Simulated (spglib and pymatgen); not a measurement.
Space group Pmn2₁ (No. 31); a = 8.151 Å, b = 5.750 Å, c = 4.685 Å, α = β = γ = 90.00°

| atom | site | symmetry | x | y | z |
|---|---|---|---|---|---|
| Na | 2a | m.. | 0.0000 | 0.4509 | 0.0901 |
| B | 4b | 1 | 0.3909 | 0.2572 | 0.0959 |
| B | 2a | m.. | 0.0000 | 0.0001 | 0.6933 |
| H | 4b | 1 | 0.1650 | 0.7140 | 0.3589 |
| H | 4b | 1 | 0.3291 | 0.3801 | 0.2768 |
| H | 4b | 1 | 0.3301 | 0.0598 | 0.1597 |
| H | 2a | m.. | 0.0000 | 0.0480 | 0.9449 |
| H | 2a | m.. | 0.0000 | 0.1657 | 0.5329 |

The cell is strained by +2 % along [010]; perpendicular directions and fractional coordinates are kept.

### Question
Give the symmetry of the changed crystal and its independent sites.

### Answer
Orthorhombic, point group mm2 (order 4, from 4), Pearson symbol oP24. (No energy is implied.) Sites in one of the equivalent settings:

Space group Pmn2₁ (No. 31); a = 8.151 Å, b = 5.865 Å, c = 4.685 Å, α = β = γ = 90.00°

```
atom  site  symmetry       x       y       z
----  ----  --------  ------  ------  ------
Na      2a       m..  0.0000  0.4509  0.0901
B       4b         1  0.3909  0.2572  0.0959
B       2a       m..  0.0000  0.0001  0.6933
H       4b         1  0.1650  0.7140  0.3589
H       4b         1  0.3291  0.3801  0.2768
H       4b         1  0.3301  0.0598  0.1597
H       2a       m..  0.0000  0.0480  0.9449
H       2a       m..  0.0000  0.1657  0.5329
```

Coordinates from mp-1190348 of the Materials Project (computed, not measured). (spglib and pymatgen; tolerance 0.01 Å.)
